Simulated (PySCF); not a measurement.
Highest occupied level (eV) of eight silicon and germanium compounds: PBE beside B3LYP, computed with PySCF for isolated molecules in the bases named; differences from unrounded values. The eight are the first of their class met in an unordered collection, after screening for sound electronic states; none was chosen by its value. Each molecule has one DFT geometry for both levels.

```
molecule                                                            basis  B3LYP    PBE  difference
--------------------------------------------------------------  ---------  -----  -----  ----------
(silylamino)silyloxymethane (CH9NOSi2), SMILES CO[SiH2]N[SiH3]  def2-TZVP  -7.54  -6.42        1.12
difluoromethyl(methyl)silane (C2H6F2Si), SMILES C[SiH2]C(F)F    def2-TZVP  -8.28  -6.92        1.36
CH8ClNSi3, SMILES N[Si@@]1(Cl)C[SiH2][SiH2]1                    def2-TZVP  -6.99  -6.16        0.84
Si(Br)(Me)(OH)2 (CH5BrO2Si), SMILES C[Si](O)(O)Br               def2-TZVP  -8.15  -7.06        1.09
C2H4F2Si2, SMILES C#C[Si@H](F)[SiH2]F                           def2-TZVP  -7.96  -6.96        0.99
C3H12OSi2, SMILES C[SiH2]CO[SiH2]C                              def2-TZVP  -7.65  -6.45        1.20
Ge(F)3(NCO) (CF3GeNO), SMILES O=C=[N][Ge]([F])([F])[F]          def2-TZVP  -9.70  -8.45        1.25
C2H3ClO2Si, SMILES Cl[SiH]1OC=CO1                               def2-TZVP  -6.33  -5.34        0.99
```

PBE lies below B3LYP in 0 and above it in 8 of the eight; the mean signed difference is 1.10 and the largest 1.36 eV.
